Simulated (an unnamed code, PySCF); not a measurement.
Constitutional and geometric isomers with formula H5BSi2. Gas-phase values, no solvent. One relaxed conformer stands for each flexible species; it need not be the lowest. Strings in code marks are SMILES.

Quantity: electronic energy of isomers of H5BSi2 relative to `B[SiH]=[SiH2]`, in kcal/mol. The restricted reference of `B[SiH]=[SiH2]` and `[SiH2]=B[SiH3]` is unstable towards unrestricted orbitals.

Level 1: frozen-core CCSD(T)/cc-pVQZ // PBE-D3(BJ)/def2-TZVP (unnamed code)
Level 2: PBE-D3(BJ)/def2-TZVP (PySCF)
Level 3: BP86/6-31G* // PBE-D3(BJ)/def2-TZVP (PySCF)
Level 4: PBE/6-31G* // PBE-D3(BJ)/def2-TZVP (PySCF)

```json
[
 {"species": "`[SiH2]=B[SiH3]`", "level 1": "19.9", "level 2": "23.4", "level 3": "22.9", "level 4": "23.7"}
]
```
